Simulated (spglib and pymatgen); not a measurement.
# Ba2Zn2Cr7Ga2(SnO11)2 structure problem

An unreduced description of a crystal follows.

```
Ba2Zn2Cr7Ga2(SnO11)2
1.0
   -2.98463     5.16954    14.48993
    5.96927     0.00000   -14.48993
    2.98463     5.16954   -14.48993
Ba Cr Ga O Sn Zn
2 7 2 22 2 2
Cartesian
  6.48633   1.15136 -17.30793
  0.51703   8.04406  -0.64437
  2.02579   5.46875  -6.51148
  4.97760   3.72662 -11.44096
  3.50169   8.02509  -6.51148
 -0.99167   5.46875   7.97845
  5.01043   8.89616 -11.44096
  3.50169   9.76723  -8.97622
  0.51706   6.33982   3.04897
  6.48633   4.59769 -18.06141
  0.51706   4.59769   0.10896
  3.50169   6.32090  -7.58664
  6.48633   6.38738 -17.56006
  0.51706   4.59769   2.02598
  2.06698   3.70284  -3.07013
  1.95177   8.87238  -3.07013
  2.07205   7.14627  -5.46096
 -0.82871   5.37467   4.23570
  2.06698   5.49253  -0.39239
  4.93641   5.49253 -14.88232
 -0.82871   3.82070   6.79172
  3.50169   0.98211  -7.69821
  1.86283   3.82070  -7.69821
  3.50170   4.67006  -5.46096
  4.93133   2.04910 -12.49148
  3.50169   8.21326 -10.25423
  3.50169   4.52531 -12.49148
  6.48633   4.59769 -19.97843
  5.05669   7.21864 -12.49148
  0.51706   2.80799  -0.39239
  7.83210   5.37467 -24.74416
  3.50166   2.87452 -10.36566
  1.94670   1.97673  -5.46096
  3.50169   6.32090 -13.58692
  6.48630   8.04406 -18.85531
  3.50166   2.87452  -8.33128
  3.50169   6.32090  -9.62102
```

### Question
What is the symmetry of this crystal? Give space group, standard cell and sites.

### Answer
Trigonal, point group -3m, Pearson symbol hP37; the primitive cell holds 37 atoms. Sites, in one of the equivalent choices of origin:

Space group P-3m1 (No. 164); a = b = 5.9693 Å, c = 14.4899 Å, α = β = 90.00°, γ = 120.00°

```
atom  site  symmetry       x       y       z
----  ----  --------  ------  ------  ------
Ba      2d       3m.  0.6667  0.3333  0.4250
Zn      2d       3m.  0.3333  0.6667  0.0445
Cr      6i       .m.  0.3370  0.1685  0.1701
Cr      1a      -3m.  0.0000  0.0000  0.0000
Ga      2c       3m.  0.0000  0.0000  0.3730
Sn      2d       3m.  0.3333  0.6667  0.3182
O       6i       .m.  0.1731  0.3462  0.4076
O       6i       .m.  0.5070  0.0140  0.2426
O       6i       .m.  0.1503  0.3006  0.0882
O       2d       3m.  0.6667  0.3333  0.0959
O       2c       3m.  0.0000  0.0000  0.2407
```

Structure: Materials Project mp-1214629, relaxed with DFT. Worked out with spglib and pymatgen to 0.01 Å.
